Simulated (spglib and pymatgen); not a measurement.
Space group R-3m, hexagonal axes (No. 166); a = b = 3.1988 Å, c = 23.2645 Å, α = β = 90.00°, γ = 120.00°

| atom | site | symmetry | x | y | z |
|---|---|---|---|---|---|
| Hf | 6c | 3m | 0.0000 | 0.0000 | 0.2206 |
| Hf | 3a | -3m | 0.0000 | 0.0000 | 0.0000 |
| N | 6c | 3m | 0.0000 | 0.0000 | 0.3881 |

The cell is strained by +3 % along [010]; perpendicular directions and fractional coordinates are kept.

**Question.** What space group results, and how do the sites split?

**Answer.** Monoclinic, point group 2/m (order 4, from 12), Pearson symbol mS10. Geometry alone; nothing is said of energy. Sites in one of the equivalent settings:

Space group C2/m (No. 12); a = 5.5406 Å, b = 3.2948 Å, c = 7.9717 Å, α = γ = 90.00°, β = 103.40°

| atom | site | symmetry | x | y | z |
|---|---|---|---|---|---|
| Hf | 4i | m | 0.2206 | 0.0000 | 0.6617 |
| Hf | 2a | 2/m | 0.0000 | 0.0000 | 0.0000 |
| N | 4i | m | 0.3881 | 0.0000 | 0.1642 |

The structure is the DFT-relaxed one (GGA, GGA+U or r2SCAN) of Materials Project entry mp-1224388. (spglib and pymatgen; tolerance 0.01 Å.)
